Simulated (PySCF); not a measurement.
Gas-phase reaction: ZrCl₄.H₂O + O → ZrCl₄ + 2 OH

Energies from PySCF, thermal terms from the rigid-rotor harmonic-oscillator model, ideal gas at 1 bar. † marks an energy on the PBE0/def2-TZVP geometry and frequencies. MP2 freezes the core. Open shells (unrestricted): O (multiplicity 3), OH (multiplicity 2); the rest are closed-shell singlets. Spin-orbit splitting is ignored; it lowers the true energy and changes the entropy of O, OH. Zr: scalar-relativistic def2 core potential, no spin-orbit coupling. Adducts (ZrCl₄.H₂O) have no counterpoise correction, and HF, PBE, BLYP, B3LYP and PBE0 lack dispersion. ZrCl₄.H₂O: computed as isolated molecules; such fragments, hydroxides, amides, oligomers or adducts are transient or little studied in the gas. MP2 isn't extrapolated to the basis-set limit.

ωB97M-V/def2-TZVP† gives ΔH°(298 K) = 130 kJ.

Task: What do M06-2X/def2-TZVP†, ωB97X-V/def2-TZVP†, MP2/def2-SVP† give?

Result: M06-2X/def2-TZVP†: 138 kJ; ωB97X-V/def2-TZVP†: 123 kJ; MP2/def2-SVP†: 172 kJ. For scale, ΔH°(298 K) is 130 kJ at this level, 123 kJ at ωB97X-V/def2-TZVP†, and runs from 82 to 172 kJ over the 17 levels computed.
